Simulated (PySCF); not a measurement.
Gas-phase reaction: 6 H + 3 GeF₂ → GeF₄ + 2 GeH₃F

Method: PySCF energies plus ideal-gas RRHO corrections (1 bar). † marks an energy on the PBE0/def2-TZVP geometry and frequencies; other levels use their own. CCSD(T) freezes the core. 6-31G* has spherical d functions here. Open shells (unrestricted): H (multiplicity 2); the rest are closed-shell singlets. B3LYP is the form with VWN-RPA correlation. Ge: all electrons, no relativistic terms. CCSD(T) isn't extrapolated to the basis-set limit; its ΔH°(298 K) is -1381.5 kJ in def2-SVP and -1434.3 kJ in def2-TZVPP. The harmonic model lacks anharmonicity and excited electronic states, which grow with temperature; levels with a mode under 35 cm⁻¹ are left out.

| level | ΔE electronic, kJ | ΔH°(298 K), kJ | ΔS°(298 K), J/K | ΔG°(800 K), kJ |
|---|---|---|---|---|
| B3LYP/6-31G* | -1416 | -1320 | -694 | -747 |
| CCSD(T)/def2-TZVPP† | -1532 | -1434 | -694 | -861 |
| M06-2X/def2-TZVP† | -1494 | -1397 | -694 | -824 |
| PBE/def2-SVP | -1383 | -1290 | -693 | -719 |
| PBE/def2-TZVP† | -1371 | -1274 | -694 | -701 |
| PBE0/def2-QZVP† | -1446 | -1348 | -694 | -775 |
| PBE0/def2-TZVP | -1444 | -1346 | -694 | -773 |
| r2SCAN/def2-TZVP† | -1484 | -1386 | -694 | -813 |
ΔH° is lowest at CCSD(T)/def2-TZVPP† and highest at PBE/def2-TZVP†. No reference value is set beside these.
